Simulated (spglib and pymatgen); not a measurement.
**KAl(MoO$_{4}$)$_{2}$ structure problem**

Here is the system:

```xyz
12
Lattice="5.6379 0.0000 0.0000 -2.8190 4.8826 0.0000 0.0000 0.0000 7.3183" Properties=species:S:1:pos:R:3 pbc="T T T"
K      0.0000     0.0000     3.6592
Al     0.0000     0.0000     0.0000
Mo     2.8190     1.6275     1.6810
Mo     0.0000     3.2550     5.6373
O     -1.4906     4.1157     6.1890
O      4.3096     0.7669     1.1294
O      0.0000     1.5338     6.1890
O      2.8190     3.3488     1.1294
O      1.4906     4.1157     6.1890
O      1.3283     0.7669     1.1294
O      2.8190     1.6275     3.4319
O      0.0000     3.2550     3.8865
```

Question: Determine the space group and list the independent atoms.

Answer: Trigonal, point group -3m, Pearson symbol hP12; the primitive cell holds 12 atoms. Sites, in one of the equivalent choices of origin:

Space group P-3m1 (No. 164); a = b = 5.6379 Å, c = 7.3183 Å, α = β = 90.00°, γ = 120.00°

```
atom  site  symmetry       x       y       z
----  ----  --------  ------  ------  ------
K       1b      -3m.  0.0000  0.0000  0.5000
Al      1a      -3m.  0.0000  0.0000  0.0000
Mo      2d       3m.  0.6667  0.3333  0.2297
O       6i       .m.  0.3141  0.1571  0.1543
O       2d       3m.  0.6667  0.3333  0.4689
```

Coordinates from mp-19352 of the Materials Project (computed, not measured). Analysis: spglib and pymatgen, 0.01 Å.
